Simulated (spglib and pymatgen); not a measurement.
## SrIn2Pd: one structure

Here is the system:

```yaml
crystal:
  lattice:
    - [2.27643, -5.45925, 0.00000]
    - [2.27643, 5.45925, 0.00000]
    - [0.00000, 0.00000, 7.97876]
  atoms:
    - { symbol: Sr, position: [0.94054, 0.05946, 0.75000] }
    - { symbol: Sr, position: [0.05946, 0.94054, 0.25000] }
    - { symbol: In, position: [0.65434, 0.34566, 0.94555] }
    - { symbol: In, position: [0.34566, 0.65434, 0.05445] }
    - { symbol: In, position: [0.34566, 0.65434, 0.44555] }
    - { symbol: In, position: [0.65434, 0.34566, 0.55445] }
    - { symbol: Pd, position: [0.21968, 0.78032, 0.75000] }
    - { symbol: Pd, position: [0.78032, 0.21968, 0.25000] }
```

Task: Determine the space group and list the independent atoms.

Result: Orthorhombic, point group mmm, Pearson symbol oS16; the primitive cell holds 8 atoms. Sites, in one of the equivalent choices of origin:

Space group Cmcm (No. 63); a = 4.5529 Å, b = 10.9185 Å, c = 7.9788 Å, α = β = γ = 90.00°

```csv
atom,site,symmetry,x,y,z
Sr,4c,m2m,0.0000,0.0595,0.2500
In,8f,m..,0.0000,0.3457,0.0544
Pd,4c,m2m,0.0000,0.2197,0.7500
```

Coordinates from mp-21024 of the Materials Project (computed, not measured). Analysis: spglib and pymatgen, 0.01 Å.
